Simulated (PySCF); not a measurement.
Computed IR spectrum (relative IR intensity) of a molecule C₂H₂BFO₂. Coordinates come from a PBE-D3(BJ)/def2-SVP optimisation. Other conformers were not sampled. The numbers are results of PBE-D3(BJ)/def2-SVP (PySCF 2.14.0), not measurements. Harmonic, unscaled wavenumbers; measured fundamentals usually lie a few per cent lower.

```csv
ν (cm⁻¹),relative intensity
164,2.3
285,3.4
602,3.6
897,27
961,7.3
1130,28
1253,8.5
1393,8.8
1500,100
1851,49
2986,3.8
3062,2.4
```

Pick the molecule that these values belong to.
(A) C=C1OB(F)O1
(B) O=C1COB1F
(C) OB1OC=C1F
(D) FB1OC=CO1

B, O=C1COB1F
